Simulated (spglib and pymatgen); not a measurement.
Space group P-6m2 (No. 187); a = b = 3.0622 Å, c = 15.3228 Å, α = β = 90.00°, γ = 120.00°

```
atom  site  symmetry       x       y       z
----  ----  --------  ------  ------  ------
Li      2i       3m.  0.6667  0.3333  0.1698
Li      2g       3m.  0.0000  0.0000  0.3334
Li      1f      -6m2  0.6667  0.3333  0.5000
Mg      1a      -6m2  0.0000  0.0000  0.0000
```

What layers does a cut along (100) meet, and what is the surface unit cell?

Surface mesh 3.062 Å × 15.323 Å, angle 90.0°, area 46.92 Å². The stacking repeats (up to a lateral shift) every 2.652 Å. Layers (atoms within 0.1 Å grouped), per mesh:

```csv
layer,height (Å),atoms,gap to next (Å)
1,0.00,Li3,0.88
2,0.88,Li2 Mg,1.77
```

Structure: Materials Project mp-1094590, relaxed with DFT. By spglib and pymatgen, symprec 0.01 Å.
